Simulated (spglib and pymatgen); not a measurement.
Space group P6₃ (No. 173); a = 9.975 Å, b = 9.975 Å, c = 6.066 Å, α = 90.00°, β = 90.00°, γ = 120.00°

```json
[
 {"atom": "Sm", "site": "6c", "symmetry": "1", "x": "0.3752", "y": "0.2342", "z": "0.2454"},
 {"atom": "Mn", "site": "2a", "symmetry": "3..", "x": "0.0000", "y": "0.0000", "z": "0.0229"},
 {"atom": "Ga", "site": "2b", "symmetry": "3..", "x": "0.3333", "y": "0.6667", "z": "0.1689"},
 {"atom": "S", "site": "6c", "symmetry": "1", "x": "0.0937", "y": "0.2414", "z": "0.2965"},
 {"atom": "S", "site": "6c", "symmetry": "1", "x": "0.0948", "y": "0.5797", "z": "0.0097"},
 {"atom": "S", "site": "2b", "symmetry": "3..", "x": "0.6667", "y": "0.3333", "z": "0.0401"}
]
```

The cell is strained by -3 % along [110]; perpendicular directions and fractional coordinates are kept.

Q: Give the symmetry of the changed crystal and its independent sites.

A: Monoclinic, point group 2 (order 2, from 6), Pearson symbol mP24. Sites in one of the equivalent settings:

Space group P2₁ (No. 4); a = 9.6754 Å, b = 6.0664 Å, c = 9.9006 Å, α = γ = 90.00°, β = 119.25°

```csv
atom,site,symmetry,x,y,z
Sm,2a,1,0.3752,0.2546,0.2342
Sm,2a,1,0.1410,0.7546,0.3752
Sm,2a,1,0.7658,0.2546,0.1410
Mn,2a,1,0.0000,0.4771,0.0000
Ga,2a,1,0.3333,0.3311,0.6667
S,2a,1,0.2414,0.7035,0.1478
S,2a,1,0.0937,0.2035,0.2414
S,2a,1,0.1478,0.2035,0.9063
S,2a,1,0.5151,0.9902,0.0948
S,2a,1,0.4203,0.4902,0.5151
S,2a,1,0.0948,0.4903,0.5797
S,2a,1,0.6667,0.4599,0.3333
```

Structure: Materials Project mp-1191873, relaxed with DFT. Analysis: spglib and pymatgen, 0.01 Å.
